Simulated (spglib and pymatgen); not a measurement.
**Ce$_{3}$Ni$_{2}$B$_{2}$N$_{3}$: a form to analyse**

The cell below is in an arbitrary setting: basis, origin, orientation and order of atoms are not standard.

```cif
data_B2Ce3N3Ni2
_chemical_formula_sum 'B2 Ce3 N3 Ni2'
_space_group_name_H-M_alt 'P 1'
_space_group_IT_number 1
_cell_length_a 20.53444
_cell_length_b 11.58440
_cell_length_c 10.42180
_cell_angle_alpha 162.292
_cell_angle_beta 170.119
_cell_angle_gamma 19.936
loop_
_space_group_symop_operation_xyz
  'x, y, z'
loop_
_atom_site_label
_atom_site_type_symbol
_atom_site_fract_x
_atom_site_fract_y
_atom_site_fract_z
_atom_site_occupancy
B1 B 0.73165 0.81120 0.55553 1
B2 B 0.11507 0.42778 0.17211 1
Ce1 Ce 0.92336 0.61949 0.36382 1
Ce2 Ce 0.55024 0.99261 0.73694 1
Ce3 Ce 0.29648 0.24637 0.99070 1
N1 N 0.80420 0.73865 0.48298 1
N2 N 0.42336 0.11949 0.86382 1
N3 N 0.04252 0.50033 0.24466 1
Ni1 Ni 0.17336 0.86949 0.61382 1
Ni2 Ni 0.67336 0.36949 0.11382 1
```

Problem. Determine the space group and list the independent atoms.

Solution. Tetragonal, point group 4/mmm, Pearson symbol tI20; the primitive cell holds 10 atoms. Sites, in one of the equivalent choices of origin:

Space group I4/mmm (No. 139); a = b = 3.577 Å, c = 20.221 Å, α = β = γ = 90.00°

| atom | site | symmetry | x | y | z |
|---|---|---|---|---|---|
| Ce | 4e | 4mm | 0.0000 | 0.0000 | 0.3731 |
| Ce | 2a | 4/mmm | 0.0000 | 0.0000 | 0.0000 |
| Ni | 4d | -4m2 | 0.0000 | 0.5000 | 0.2500 |
| B | 4e | 4mm | 0.0000 | 0.0000 | 0.1917 |
| N | 4e | 4mm | 0.0000 | 0.0000 | 0.1192 |
| N | 2b | 4/mmm | 0.0000 | 0.0000 | 0.5000 |

The structure is the DFT-relaxed one (GGA, GGA+U or r2SCAN) of Materials Project entry mp-21136. Analysis: spglib and pymatgen, 0.01 Å.
